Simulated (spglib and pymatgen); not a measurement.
```yaml
crystal:
  lattice:
    - [2.90999, 0.00000, 0.00000]
    - [-1.45499, 2.52013, 0.00000]
    - [0.00000, 0.00000, 12.78093]
  atoms:
    - { symbol: B, position: [0.66667, 0.33333, 0.25000] }
    - { symbol: B, position: [0.33333, 0.66667, 0.75000] }
    - { symbol: B, position: [0.33333, 0.66667, 0.53056] }
    - { symbol: B, position: [0.66667, 0.33333, 0.46944] }
    - { symbol: B, position: [0.66667, 0.33333, 0.03056] }
    - { symbol: B, position: [0.33333, 0.66667, 0.96944] }
    - { symbol: Ru, position: [0.33333, 0.66667, 0.36006] }
    - { symbol: Ru, position: [0.66667, 0.33333, 0.63994] }
    - { symbol: Ru, position: [0.66667, 0.33333, 0.86006] }
    - { symbol: Ru, position: [0.33333, 0.66667, 0.13994] }
```

Q: Convert this structure to an XYZ file.

A: 
```xyz
10
Lattice="2.9100 0.0000 0.0000 -1.4550 2.5201 0.0000 0.0000 0.0000 12.7809" Properties=species:S:1:pos:R:3 pbc="T T T"
B      1.4550     0.8400     3.1952
B      0.0000     1.6801     9.5857
B      0.0000     1.6801     6.7811
B      1.4550     0.8400     5.9999
B      1.4550     0.8400     0.3906
B      0.0000     1.6801    12.3903
Ru     0.0000     1.6801     4.6019
Ru     1.4550     0.8400     8.1790
Ru     1.4550     0.8400    10.9924
Ru     0.0000     1.6801     1.7886
```

Coordinates from mp-13854 of the Materials Project (computed, not measured). Worked out with spglib and pymatgen to 0.01 Å.
